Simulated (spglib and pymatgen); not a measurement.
Space group P-4m2 (No. 115); a = b = 4.4799 Å, c = 9.9856 Å, α = β = γ = 90.00°

| atom | site | symmetry | x | y | z |
|---|---|---|---|---|---|
| Eu | 2g | 2mm. | 0.0000 | 0.5000 | 0.2612 |
| Cu | 1c | -4m2 | 0.5000 | 0.5000 | 0.5000 |
| Te | 2g | 2mm. | 0.5000 | 0.0000 | 0.3610 |
| Te | 1b | -4m2 | 0.5000 | 0.5000 | 0.0000 |
| Te | 1a | -4m2 | 0.0000 | 0.0000 | 0.0000 |

Q: Describe the stacking of atomic layers parallel to (100) and the surface mesh of an ideal cut.

A: Surface mesh 4.480 Å × 9.986 Å, angle 90.0°, area 44.73 Å². The stacking repeats (up to a lateral shift) every 4.480 Å. Layers (atoms within 0.1 Å grouped), per mesh:

```
layer  height (Å)      atoms  gap to next (Å)
-----  ----------  ---------  ---------------
1            0.00  Cu Eu Te2             2.24
2            2.24     Eu Te2             2.24
```

Structure: Materials Project mp-1225340, relaxed with DFT. Analysis: spglib and pymatgen, 0.01 Å.
